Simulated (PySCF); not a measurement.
Highest occupied level (eV) of eight silicon and germanium compounds: PBE beside CAM-B3LYP, computed with PySCF for isolated molecules in the bases named; differences from unrounded values. The eight are the first of their class met in an unordered collection, after screening for sound electronic states; none was chosen by its value. Each molecule has one DFT geometry for both levels.

```
molecule                                               basis  CAM-B3LYP    PBE  difference
------------------------------------------------  ----------  ---------  -----  ----------
BFH6O2Si2, SMILES OB(O)[SiH2][SiH2]F               def2-TZVP      -9.34    [?]         [?]
C2H6O2Si2, SMILES C1=CO[SiH2][SiH2]O1              def2-TZVP      -7.60  -5.11        2.49
CH4ClFOSi, SMILES OC[Si@@H](F)Cl                   def2-TZVP      -9.45  -6.47        2.99
C2H5ClOSi, SMILES C=CO[SiH2]Cl                     def2-TZVP      -8.46    [?]         [?]
C2H6N2OSi, SMILES CN[SiH2]N=C=O                    def2-TZVP      -8.72  -5.92        2.79
Ge(H)2(Br)(Me) (CH5BrGe), SMILES [CH3][GeH2][Br]  def2-TZVPD      -9.39  -6.83        2.56
CH7BO2Si, SMILES COB(O)[SiH3]                      def2-TZVP      -9.33    [?]         [?]
CH8GeSi, SMILES C[SiH2][GeH3]                      def2-TZVP      -9.21  -6.85        2.36
```

Question: Some entries are withheld; supply them. (Estimate from the structure and the level; the computed values follow.)

Answer: 
- BFH6O2Si2, SMILES OB(O)[SiH2][SiH2]F, PBE: -6.77
- BFH6O2Si2, SMILES OB(O)[SiH2][SiH2]F, difference: 2.57
- CH7BO2Si, SMILES COB(O)[SiH3], PBE: -6.60
- CH7BO2Si, SMILES COB(O)[SiH3], difference: 2.73
- C2H5ClOSi, SMILES C=CO[SiH2]Cl, PBE: -5.93
- C2H5ClOSi, SMILES C=CO[SiH2]Cl, difference: 2.53

PBE lies below CAM-B3LYP in 0 and above it in 8 of the eight; the mean signed difference is 2.63 and the largest 2.99 eV.
